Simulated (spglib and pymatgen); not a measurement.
Space group P-1 (No. 2); a = 6.5024 Å, b = 6.6371 Å, c = 7.4156 Å, α = 64.16°, β = 64.69°, γ = 60.69°

```csv
atom,site,symmetry,x,y,z
Ti,2i,1,0.6622,0.1751,0.0006
Br,2i,1,0.2795,0.4230,0.2317
Br,2i,1,0.4378,0.2210,0.7687
Br,2i,1,0.9198,0.0673,0.2308
```

Task: How many optical modes are there at Γ, of which symmetry, and which show in IR and Raman spectra?

Result: Point group -1, 8 atoms in the primitive cell, 24 modes. Γ = 12Ag + 12Au. Acoustic: 3Au. IR active: 9Au. Raman active: 12Ag. Silent: none. (Labels as in phonopy's character tables, standard setting.)

The structure is the DFT-relaxed one (GGA, GGA+U or r2SCAN) of Materials Project entry mp-28214. (spglib and pymatgen; tolerance 0.01 Å.)
